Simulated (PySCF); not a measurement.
Gas-phase reaction: CH₂CHF + HF → CH₃CHF₂

Method: PySCF energies (xtb for GFN2) plus ideal-gas RRHO corrections (1 bar). † marks an energy on the PBE0/def2-TZVP geometry and frequencies; other levels use their own. CCSD(T) freezes the core. All species are closed-shell singlets. B3LYP is the form with VWN-RPA correlation. CCSD(T) isn't extrapolated to the basis-set limit.

| level | ΔH°(298 K), kJ |
|---|---|
| B3LYP/def2-TZVP† | -92 |
| CCSD(T)/def2-TZVPP† | -92 |
| GFN2-xTB | -159 |
| PBE/def2-TZVP† | ___ |
| LDA/def2-TZVP† | ___ |

Task: Some entries are withheld; supply them.

Result: 
- PBE/def2-TZVP†, ΔH°(298 K), kJ: -101
- LDA/def2-TZVP†, ΔH°(298 K), kJ: -138
